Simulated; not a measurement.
# Nb2NO2 MXene monolayer in a perpendicular field

Wanted: the out-of-plane response of the Nb2NO2 MXene monolayer. A positive field points along +c.

Method: plane-wave DFT, PBE-D3(BJ), built-in PAW.

Report form: the programs' logs are mostly left out.

## 1. Set-up

The cell holds 5 atoms: 2 O, 2 Nb and 1 N. Its edges and angles: a = 3.079 Å, b = 3.079 Å, c = 40.598 Å, α = 90.0°, β = 90.0°, γ = 120.0°. Vacuum lies along c.

## 2. Relaxation

The starting cell is a guess, so the in-plane lattice and the atoms are relaxed first, with the slab cut off from its images along the normal.

File input.yaml:

```yaml
crystal:
  lattice:
    - [3.079076, 0.0, 0.0]
    - [-1.539538, 2.6665580362, 0.0]
    - [0.0, 0.0, 40.5981836167]
  atoms:
    - { symbol: O, position: [0.3333333333, 0.6666666667, 0.440906425] }
    - { symbol: Nb, position: [0.6666666667, 0.3333333333, 0.4700744898], spin: 1.0 }
    - { symbol: "N", position: [0.0, 0.0, 0.5] }
    - { symbol: Nb, position: [0.3333333333, 0.6666666667, 0.5299255102], spin: 1.0 }
    - { symbol: O, position: [0.6666666667, 0.3333333333, 0.559093575] }
  periodic: [true, true, false]
magnetization:
  spin_polarized: true
kpoints:
  mp_grid: { grid: [12, 12, 1] }
hamiltonian:
  xc: pbe
  dispersion: d3bj
scf:
  occupations: { method: fermi_dirac, width: 0.05 }
  convergence: { dr2_threshold: 1.0e-09 }
relax:
  f_tol: 0.004
  max_steps: 90
  cell: {}
output:
  write_potential: true
  write_density: true
  volumetric_format: npy
```

Command:

```bash
$ dft run input.yaml --threads 2 --pin off --max-ram 3072MiB --backend cpu --events-out ev --progress --plain --runs-dir out
```

Elapsed: 31 s, on 2 threads of AMD EPYC 9R45, shared host; peak memory 0.85 GiB.

Relaxation path:

```
step  energy less that of the first step (eV)  largest force component (eV/Å)  volume (Å³)
   1                                   0.0000                          1.4230       333.33
   2                                  -0.0834                          0.4326       348.02
   3                                  -0.1436                          0.1849       341.16
   4                                  -0.1452                          0.0492       340.73
   5                                  -0.1457                          0.0025       340.29
  6*                                  -0.1505                          0.0026       340.29
   7                                  -0.1504                          0.0005       340.48
  8*                                  -0.1505                          0.0005       340.48
```

Relaxation steps marked * repeat the geometry before them on a plane-wave basis chosen anew for their cell, so energy and pressure can jump there.

The run keeps the 12 symmetry operations that it works with, so distortions that break them were not tested.

```
cell as run  before  after  change
      a (Å)   3.079  3.112  +1.1 %
      b (Å)   3.079  3.112  +1.1 %
```

The atoms that moved most (Å, along periodic axes as changes of fractional coordinates times the final cell, across vacuum about the mean position):

```
atom     dx     dy      dz  length
  O1  0.000  0.000   0.117   0.117
  O5  0.000  0.000  -0.117   0.117
 Nb2  0.000  0.000   0.012   0.012
 Nb4  0.000  0.000  -0.012   0.012
```

The relaxed structure:

```cif
data_structure
_symmetry_space_group_name_H-M 'P 1'
_symmetry_Int_Tables_number 1
_cell_length_a 3.1119
_cell_length_b 3.1119
_cell_length_c 40.5982
_cell_angle_alpha 90.000
_cell_angle_beta 90.000
_cell_angle_gamma 120.000
_cell_volume 340.48
loop_
_atom_site_label
_atom_site_type_symbol
_atom_site_fract_x
_atom_site_fract_y
_atom_site_fract_z
_atom_site_occupancy
O1 O 0.33333 0.66667 0.44380 1
Nb2 Nb 0.66667 0.33333 0.47038 1
N3 N 0.00000 0.00000 0.50000 1
Nb4 Nb 0.33333 0.66667 0.52962 1
O5 O 0.66667 0.33333 0.55620 1
```

Numbers from this step:

```yaml
energy_at_zero_smearing: -10628.9067 eV
```

The lattice constant a goes from 3.079 to 3.112 Å.

## 3. Atoms held, field 0

A sawtooth potential applies the field, turning back in the middle of the vacuum. With the dipole correction the typed value is the field outside the slab. The induced dipole is small, so the SCF threshold is tight.

The cell differs from the one that the last finished run ended in (c 40.598 → 22.563 Å).

File input.yaml:

```yaml
crystal:
  lattice:
    - [3.1119232689, 0.0, 0.0]
    - [-1.5559616344, 2.6950046055, 0.0]
    - [0.0, 0.0, 22.563334912]
  atoms:
    - { symbol: O, position: [0.3333333333, 0.6666666667, 0.3988772065] }
    - { symbol: Nb, position: [0.6666666667, 0.3333333333, 0.4467068501] }
    - { symbol: "N", position: [0.0, 0.0, 0.5] }
    - { symbol: Nb, position: [0.3333333333, 0.6666666667, 0.5532931499] }
    - { symbol: O, position: [0.6666666667, 0.3333333333, 0.6011227935] }
kpoints:
  mp_grid: { grid: [18, 18, 1] }
  band_path:
    path: [[0, 0, 0], [0.5, 0, 0], [0.33333333, 0.33333333, 0], [0, 0, 0]]
    npoints: 16
hamiltonian:
  xc: pbe
  dispersion: d3bj
scf:
  occupations: { method: fermi_dirac, width: 0.02585 }
  convergence: { dr2_threshold: 1.0e-10 }
efield:
  axis: 3
  dipole_correction: true
  ramp_position: 0.97
  ramp_width: 0.06
  amplitude: 0
output:
  dos: { projected: true, e_range: [-6, 5] }
  write_potential: true
  write_density: true
  volumetric_format: npy
  elf: true
```

Wall time 4.5 s (2 threads); peak memory 0.59 GiB; 8.9 s of CPU time.

This step gave:

- energy at zero smearing: -10628.9130 eV
- work function, upper face: 5.661 eV
- dipole along the normal: -2.06e-8 e·Å

Running mean over a fixed 2.7 Å (it still follows the layers) of the planar mean; the ramp of the sawtooth is left out. Electron's electrostatic potential energy less the Fermi level against z:

z (Å), electron's electrostatic potential energy less the Fermi level (eV) and a bar from the least value:
```
      3.0        5.7 ##############################
      3.5        5.7 ##############################
      4.0        5.7 ##############################
      4.5        5.7 ##############################
      5.0        5.7 ##############################
      5.5        5.7 ##############################
      6.0        5.7 ##############################
      6.5        5.6 ##############################
      7.0        5.4 ##############################
      7.5        4.2 ############################
      8.0        1.5 ########################
      8.5       -2.5 ##################
      9.0       -7.5 ###########
      9.5      -11.2 ######
     10.0      -13.6 ##
     10.5      -14.5 #
     11.0      -15.3 
     11.5      -15.4 
     12.0      -14.6 #
     12.5      -13.8 ##
     13.0      -11.6 #####
     13.5       -8.1 ##########
     14.0       -3.1 #################
     14.5        1.0 #######################
     15.0        3.9 ###########################
     15.5        5.4 ##############################
     16.0        5.6 ##############################
     16.5        5.7 ##############################
     17.0        5.7 ##############################
     17.5        5.7 ##############################
     18.0        5.7 ##############################
     18.5        5.7 ##############################
     19.0        5.7 ##############################
     19.5        5.7 ##############################
```

The density of states has structure finer than the step of the table below, so its rows give means over 0.25 eV, whole bins alone (the curve runs from -6 to 1.99 eV). Peaks (eV: height): -5.940: 9.42, -4.900: 7.91, -4.590: 15.4, -3.710: 12.1, 0.920: 7.27, 1.390: 8.54, 1.660: 8.65.

Density of states against energy, zero at the Fermi level; means over each step:

energy (eV), density of states (states/eV a cell) and a bar:
```
    -5.75        2.7 ############
    -5.50        2.5 ###########
    -5.25        2.3 ##########
    -5.00        4.5 ####################
    -4.75        6.0 ##########################
    -4.50        6.9 ##############################
    -4.25        4.3 ###################
    -4.00        2.7 ############
    -3.75        4.9 #####################
    -3.50        1.2 #####
    -3.25        1.0 ####
    -3.00        0.0 
    -2.75        0.0 
    -2.50        0.0 
    -2.25        0.0 
    -2.00        0.2 #
    -1.75        1.5 #######
    -1.50        1.7 #######
    -1.25        2.4 ###########
    -1.00        1.4 ######
    -0.75        1.1 #####
    -0.50        1.1 #####
    -0.25        1.7 #######
     0.00        1.9 ########
     0.25        1.6 #######
     0.50        1.5 #######
     0.75        1.8 ########
     1.00        3.2 ##############
     1.25        5.1 ######################
     1.50        4.7 #####################
     1.75        3.7 ################
```

Projected DOS per atom over height of the atomic layer and energy from the Fermi level. Layers: O Nb N Nb O from below.

Ten even steps from '_' (0.00 states/eV) to '@' (2.78 states/eV), each cell a mean:
```
__==..==__
__##..##__
__++__++__
__::__::__
__::__::__
__::__::__
__..__..__
__..__..__
__::__::__
__..__..__
__..__..__
__________
__________
__________
..______..
==__::__==
--__::__--
**..::..**
@@::..::@@
--..__..--
--..__..--
==::__::==
```
Columns: height of the atomic layer (Å) from 9 to 13.6 (not evenly spaced); rows upwards: energy from the Fermi level (eV) from -5.96 to 1.96.

The electronic bands at the labelled points (eV, zero at the Fermi level):

```
  point  band 18  band 19  band 20  band 21  band 22  band 23  band 24  band 25
      Γ    -3.60    -3.38    -3.38    -1.23    -1.23    -0.21     0.98     0.98
halfway    -4.44    -4.20    -3.65    -1.61     0.18     0.53     1.37     1.82
      M    -4.83    -3.94    -3.72    -1.93     0.91     1.51     1.73     2.34
halfway    -4.58    -4.49    -3.76    -1.22     0.83     0.94     1.62     2.27
      K    -4.59    -4.34    -4.34     0.00     0.12     0.12     2.12     2.12
halfway    -4.78    -4.26    -3.70    -1.09    -0.49     1.31     1.54     1.58
      Γ    -3.60    -3.38    -3.38    -1.23    -1.23    -0.21     0.98     0.98
```

ELF in the ca plane at fractional y = 0.333, with atoms of Nb and O within 0.2 Å of it. It is the smooth field of the valence electrons, not physical close to the nuclei.

Ten even steps from '0' (0.00) to '9' (0.84), each cell a mean:
```
00000000000000012224763232113788741000000000
00000000000000000148787322137889963100000000
00000000000000000168348422148748973100000000
00000000000000000148887322127989963100000000
00000000000000012323653232113688631000000000
00000000000000135652113553232122100000000000
00000000000000246764225763244100000000000000
00000000000000135642112553222233210000000000
```
Columns run along c (16.0 Å, from fractional 0.12 to 0.83 of the cell), rows up along a (3.1 Å). Atoms in or near the plane, at fractional coordinates: Nb at (0.45, 0.67), O at (0.60, 0.67).

Valence density in the ca plane at fractional y = 0.333, with atoms of Nb and O within 0.2 Å of it. It is the smooth field of the valence electrons, not physical close to the nuclei.

Values in e/Å³, 5 rows by 16 columns, each cell a mean:
```
0.0 0.0 0.0 0.0 0.0 0.0 0.0 0.2 2.2 1.2 0.3 0.7 1.5 0.1 0.0 0.0
0.0 0.0 0.0 0.0 0.0 0.0 0.0 0.3 4.2 2.5 0.2 1.4 4.7 0.2 0.0 0.0
0.0 0.0 0.0 0.0 0.0 0.0 0.0 0.2 2.3 1.2 0.3 0.7 1.6 0.1 0.0 0.0
0.0 0.0 0.0 0.0 0.0 0.0 0.0 0.3 0.4 0.4 0.5 0.6 0.2 0.0 0.0 0.0
0.0 0.0 0.0 0.0 0.0 0.0 0.0 0.3 0.4 0.4 0.6 0.6 0.2 0.0 0.0 0.0
```
Columns run along c (16.0 Å, from fractional 0.07 to 0.78 of the cell), rows up along a (3.1 Å). Atoms in or near the plane, at fractional coordinates: Nb at (0.45, 0.67), O at (0.60, 0.67).

Electrostatic potential energy in the ca plane at fractional y = 0.333, with atoms of Nb and O within 0.2 Å of it. With pseudopotentials it is smooth inside the atoms' cores, unlike the true potential.

Values in eV, 5 rows by 16 columns, each cell a mean:
```
  6   6   6   6   6   5  -6 -40 -14  -3  -9  -7   6   6   6   6
  6   6   6   6   6   5 -15 -49 -25   0 -22 -28   6   6   6   6
  6   6   6   6   6   5  -7 -40 -14  -3 -10  -8   6   6   6   6
  6   6   6   6   6   6   1  -6  -3 -11 -11   3   6   6   6   6
  6   6   6   6   6   6   1  -5  -3 -11 -11   3   6   6   6   6
```
Columns run along c (16.0 Å, from fractional 0.12 to 0.83 of the cell; values clipped at the 3rd and 97th percentile), rows up along a (3.1 Å). Atoms in or near the plane, at fractional coordinates: Nb at (0.45, 0.67), O at (0.60, 0.67).

The work function of the upper face is 5.66 eV.

## 4. Single point, field 0.1 V/Å

input.yaml: that of step 3 with these lines changed.

```diff
@@ -27,5 +27,4 @@
   ramp_width: 0.06
-  amplitude: 0
+  amplitude: 0.1
 output:
-  dos: { projected: true, e_range: [-6, 5] }
   write_potential: true
@@ -33,2 +32 @@
   volumetric_format: npy
-  elf: true
```

Wall time 5.1 s (2 threads); peak memory 0.57 GiB; 10 s of CPU time.

The dipole is 0.0258 e·Å.

## 5. Single point, field -0.1 V/Å

input.yaml: that of step 4 with these lines changed.

```diff
@@ -27,3 +27,3 @@
   ramp_width: 0.06
-  amplitude: 0.1
+  amplitude: -0.1
 output:
```

Elapsed: 5.1 s, on 2 threads; peak memory 0.57 GiB.

The dipole is -0.0258 e·Å.

## 6. Response, atoms held

This step: plane-wave DFT, PBE-D3(BJ), built-in PAW; response to a field along the normal, atoms held.

The dipoles give the slope, and the difference of two potentials shows where the field is screened.

This step gave:

```yaml
equivalent_conductor_thickness_p_eps_0ae: 5.564 Å
distance_between_the_outer_atoms: 4.563 Å
```

The dipole of the cell by applied field:

```
applied field (V/Å)  dipole of the cell (e·Å)
            -0.1000                   -0.0258
             0.0000                         0
             0.1000                    0.0258
```

Local field over the applied field, running mean. From the potentials at -0.1 and 0.1 V/Å; running mean over 2.5 Å. Table of local field over applied field by z:

z (Å), local field over applied field and a bar:
```
     4.09      1.000 ##############################
     4.51      1.000 ##############################
     4.94      1.000 ##############################
     5.22      0.999 ##############################
     5.64      0.997 ##############################
     6.06      0.992 ##############################
     6.49      0.977 #############################
     6.77      0.955 #############################
     7.19      0.893 ###########################
     7.62      0.788 ########################
     8.04      0.656 ####################
     8.32      0.557 ################
     8.74      0.407 ############
     9.17      0.267 ########
     9.59      0.154 ####
     9.87      0.100 ###
    10.29      0.047 #
    10.72      0.022 
    11.14      0.016 
    11.42      0.016 
    11.85      0.022 
    12.27      0.047 #
    12.69      0.100 ###
    12.97      0.154 ####
    13.40      0.267 ########
    13.82      0.407 ############
    14.24      0.557 ################
    14.53      0.656 ####################
    14.95      0.788 ########################
    15.37      0.893 ###########################
    15.79      0.955 #############################
    16.08      0.977 #############################
    16.50      0.992 ##############################
    16.92      0.997 ##############################
    17.35      0.999 ##############################
    17.63      1.000 ##############################
    18.05      1.000 ##############################
    18.47      1.000 ##############################
```

Electrons, planar mean, per unit field. Table of induced electron density by z:

z (Å), induced electron density (e/Å³ per V/Å) and a bar from the least value:
```
     4.09    0.00000 ###############
     4.51    0.00000 ###############
     4.94    0.00000 ###############
     5.22    0.00000 ###############
     5.64    0.00001 ###############
     6.06    0.00003 ###############
     6.49    0.00009 ###############
     6.77    0.00019 ################
     7.19    0.00051 #################
     7.62    0.00130 ####################
     8.04    0.00279 ##########################
     8.32    0.00368 ##############################
     8.74    0.00228 ########################
     9.17    0.00213 ########################
     9.59    0.00040 #################
     9.87    0.00016 ################
    10.29    0.00024 ################
    10.72    0.00051 #################
    11.14    0.00014 ################
    11.42   -0.00014 ##############
    11.85   -0.00051 #############
    12.27   -0.00024 ##############
    12.69   -0.00016 ##############
    12.97   -0.00040 #############
    13.40   -0.00213 ######
    13.82   -0.00228 ######
    14.24   -0.00368 
    14.53   -0.00279 ####
    14.95   -0.00130 ##########
    15.37   -0.00051 #############
    15.79   -0.00019 ##############
    16.08   -0.00009 ###############
    16.50   -0.00003 ###############
    16.92   -0.00001 ###############
    17.35    0.00000 ###############
    17.63    0.00000 ###############
    18.05    0.00000 ###############
    18.47    0.00000 ###############
```

By hand: between -0.1 and 0.1 V/Å the dipole changes by 0.05158 e·Å, a slope of 0.2579 e·Å²/V. A perfect conductor of thickness t has p = ε₀AEt, so t = 180.95 × 0.2579 / 8.387 = 5.56 Å (e/ε₀ = 180.95 V·Å, A in Å²).

The induced dipole is that of a conductor 5.56 Å thick.

## 7. What came out

* gap without field: none
* work function, upper face: 5.66 eV
* equivalent conductor thickness, atoms held: 5.56 Å

In words: The induced dipole equals that of a perfect conductor 5.56 Å thick, while the outer atoms lie 4.56 Å apart. There is no gap over 0.03 eV, with or without the field. The first relaxation ran with spin and lost its moment, and the later runs have none; other magnetic states were not tried. Spin-orbit coupling is left out. The MXene's terminations sit over the metal atoms of its far layer; the site over carbon or nitrogen, which some compounds prefer, was not run.

[Logs are printed without paths, hosts, clocks, repeated set-up lines and the standing remarks that a program may print on its own settings, such as how far it seeks lower states.]

[Hosts, paths, dates, database ids (printed as entryN), source tags and the programs' standing remarks are cut or masked in the printed files.]

[Maps of the electrostatic potential energy from the program leave out the sawtooth potential of an applied field or a dipole correction, so their vacuum need not be flat; planar profiles and work functions include it.]

[The density of states shown here was stored with 400 of the rows of the run's finer table, so its peaks can read low, often by over a quarter, or be missed, and its means over a window can be off by a tenth or more.]
